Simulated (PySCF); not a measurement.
Gas-phase reaction: ZnF2 + Cl2 = ZnCl2 + 2 F

Computed with PySCF and rigid-rotor harmonic-oscillator thermochemistry at 1 bar. † marks an energy on the PBE0/def2-TZVP geometry and frequencies; other levels use their own. 6-31G* has spherical d functions here. Open shells (unrestricted): F (multiplicity 2); the rest are closed-shell singlets. Spin-orbit splitting is ignored; it lowers the true energy and changes the entropy of F. B3LYP is the form with VWN-RPA correlation. Zn: all electrons, no relativistic terms.

LDA/def2-TZVP† gives ΔH°(298 K) = 556 kJ.

### Question
What do PBE0/def2-QZVP†, HF/def2-TZVP†, B3LYP/6-31G* give?

### Answer
PBE0/def2-QZVP†: 379 kJ; HF/def2-TZVP†: 90 kJ; B3LYP/6-31G*: 403 kJ. For scale, ΔH°(298 K) is 556 kJ at this level, 382 kJ at ωB97M-V/def2-TZVP†, and runs from 82 to 556 kJ over the 19 levels computed.
